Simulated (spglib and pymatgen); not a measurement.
**K₃Na(SeO₄)₂: one structure**

Space group P-3m1 (No. 164); a = 5.8141 Å, b = 5.8141 Å, c = 7.4564 Å, α = 90.00°, β = 90.00°, γ = 120.00°

| atom | site | symmetry | x | y | z |
|---|---|---|---|---|---|
| K | 1b | -3m. | 0.0000 | 0.0000 | 0.5000 |
| K | 2d | 3m. | 0.6667 | 0.3333 | 0.1612 |
| Na | 1a | -3m. | 0.0000 | 0.0000 | 0.0000 |
| Se | 2d | 3m. | 0.3333 | 0.6667 | 0.2786 |
| O | 6i | .m. | 0.1797 | 0.3593 | 0.1976 |
| O | 2d | 3m. | 0.3333 | 0.6667 | 0.4979 |

Problem. Which reflections appear in the electron diffraction pattern down [1 -1 0]?

Solution. one of each Friedel pair, out to 0.75 1/Å (kinematic intensities, thin crystal, no double diffraction; above 0.5 % of the strongest):

| hkl | g (1/Å) | d (Å) | I (%) |
|---|---|---|---|
| 001 | 0.134 | 7.456 | 0.5 |
| 002 | 0.268 | 3.728 | 29 |
| 110 | 0.344 | 2.907 | 100 |
| 111 | 0.369 | 2.708 | 2.6 |
| 1 1 -1 | 0.369 | 2.708 | 2.6 |
| 003 | 0.402 | 2.485 | 37 |
| 113 | 0.529 | 1.889 | 2.1 |
| 1 1 -3 | 0.529 | 1.889 | 2.1 |
| 004 | 0.536 | 1.864 | 19 |
| 114 | 0.637 | 1.569 | 7.5 |
| 1 1 -4 | 0.637 | 1.569 | 7.5 |
| 220 | 0.688 | 1.454 | 66 |
| 222 | 0.738 | 1.354 | 5.2 |
| 2 2 -2 | 0.738 | 1.354 | 5.2 |
| 115 | 0.754 | 1.327 | 7.7 |
| 1 1 -5 | 0.754 | 1.327 | 7.7 |

Coordinates from mp-8696 of the Materials Project (computed, not measured). (spglib and pymatgen; tolerance 0.01 Å.)
